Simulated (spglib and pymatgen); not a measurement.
Simulated powder pattern, Cu Kα1, λ = 1.54056 Å (kinematic, ideal powder, no thermal factors, no anomalous dispersion; the 14 strongest lines at most, above 1 %, up to 2θ = 90°):

```csv
2θ (°),I/Imax (%)
12.63,24
12.78,66
13.89,16
16.79,64
18.01,58
18.82,27
25.27,19
27.72,30
33.05,16
33.96,39
35.48,19
36.21,100
47.14,33
52.22,16
```

Question: Which structure gives this pattern?
A) CsPbCl3, R32, hexagonal axes (No. 155), a = b = 8.0063 Å, c = 9.8867 Å, α = β = 90.00°, γ = 120.00°
B) CsNb4Cl11, Pmma (No. 51), a = 16.2941 Å, b = 7.0006 Å, c = 6.9216 Å, α = β = γ = 90.00°
C) CsNb4Br11, Pmma (No. 51), a = 17.0671 Å, b = 7.3667 Å, c = 7.2808 Å, α = β = γ = 90.00°
D) NaNbCl6, P2₁/c (No. 14), a = 6.4511 Å, b = 6.8970 Å, c = 19.2548 Å, α = γ = 90.00°, β = 91.53°

Answer: B, CsNb4Cl11, Pmma (No. 51), a = 16.2941 Å, b = 7.0006 Å, c = 6.9216 Å, α = β = γ = 90.00°

Other candidates: CsNb4Br11, DFT-relaxed, Materials Project mp-569853; NaNbCl6, DFT-relaxed, Materials Project mp-28178; CsPbCl3, DFT-relaxed, Materials Project mp-675022.

Coordinates from mp-582146 of the Materials Project (computed, not measured). Worked out with spglib and pymatgen to 0.01 Å.
